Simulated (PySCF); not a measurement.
Gas-phase reaction: 3 SbF5 + SbH3 = 4 SbF3 + 3 HF

Computed with PySCF and rigid-rotor harmonic-oscillator thermochemistry at 1 bar. † marks an energy on the PBE0/def2-TZVP geometry and frequencies; other levels use their own. MP2 and CCSD(T) freeze the core. All species are closed-shell singlets. Sb: scalar-relativistic def2 core potential, no spin-orbit coupling. MP2 isn't extrapolated to the basis-set limit. CCSD(T) isn't extrapolated to the basis-set limit.

| level | ΔH°(298 K), kJ |
|---|---|
| CCSD(T)/def2-TZVPP† | ? |
| MP2/def2-TZVPP† | -526 |
| PBE/def2-SVP | ? |
| PBE0/def2-QZVP† | ? |
| PBE0/def2-SVP† | ? |
| PBE0/def2-TZVP | -504 |
| r2SCAN/def2-TZVP† | -450 |
| LDA/def2-TZVP† | -445 |

Q: Fill in the missing entries.

A: 
- CCSD(T)/def2-TZVPP†, ΔH°(298 K), kJ: -486
- PBE/def2-SVP, ΔH°(298 K), kJ: -475
- PBE0/def2-QZVP†, ΔH°(298 K), kJ: -513
- PBE0/def2-SVP†, ΔH°(298 K), kJ: -526
